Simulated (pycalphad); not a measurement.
## Effect of Ni content in Cu-Ni

Computed with pycalphad from the COST 507 light-alloy database (1999), at 1 atm. The data set is of 1999 and partly superseded. Amounts are mole fractions of atoms. Diffusion is slow at the low end, where real alloys seldom reach equilibrium.

| alloy | liquidus (K) | first solid | solidus (K) | phases at 750 K |
|---|---|---|---|---|
| Cu-14.92Ni (at.%) | 1442 | fcc | 1415 | fcc 1.00 |
| Cu-19.9Ni (at.%) | 1467 | fcc | 1432 | fcc 1.00 |
| Cu-29.85Ni (at.%) | 1512 | fcc | 1466 | fcc 1.00 |
| Cu-59.7Ni (at.%) | … | fcc | … | fcc 1.00 |

**Question.** Some entries are withheld; supply them.

**Answer.** 
- Cu-59.7Ni (at.%), liquidus (K): 1614
- Cu-59.7Ni (at.%), solidus (K): 1570
